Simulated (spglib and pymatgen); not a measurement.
CsPbF$_{3}$ in R3c

Space group R3c, hexagonal axes (No. 161); a = b = 6.8940 Å, c = 16.0371 Å, α = β = 90.00°, γ = 120.00°

| atom | site | symmetry | x | y | z |
|---|---|---|---|---|---|
| Cs | 6a | 3. | 0.0000 | 0.0000 | 0.2580 |
| Pb | 6a | 3. | 0.0000 | 0.0000 | 0.0084 |
| F | 18b | 1 | 0.2413 | 0.3686 | 0.0828 |

What layers does a cut along (110) meet, and what is the surface unit cell?

Surface mesh 6.665 Å × 9.589 Å, angle 92.8°, area 63.83 Å². The stacking repeats (up to a lateral shift) every 3.447 Å. Layers (atoms within 0.1 Å grouped), per mesh:

```csv
layer,height (Å),atoms,formal charge,gap to next (Å)
1,0.00,F,-1,0.39
2,0.39,Cs2 Pb2,+6,0.39
3,0.79,F,-1,0.95
4,1.74,F,-1,0.38
5,2.12,F2,-2,0.38
6,2.50,F,-1,0.95
```

With formal charges Cs +1, Pb +2, F -1: every repeat unit of whole layers carries a dipole, Tasker type III (polar); the ideal cut needs charge compensation.

Coordinates from mp-20282 of the Materials Project (computed, not measured). Analysis: spglib and pymatgen, 0.01 Å.
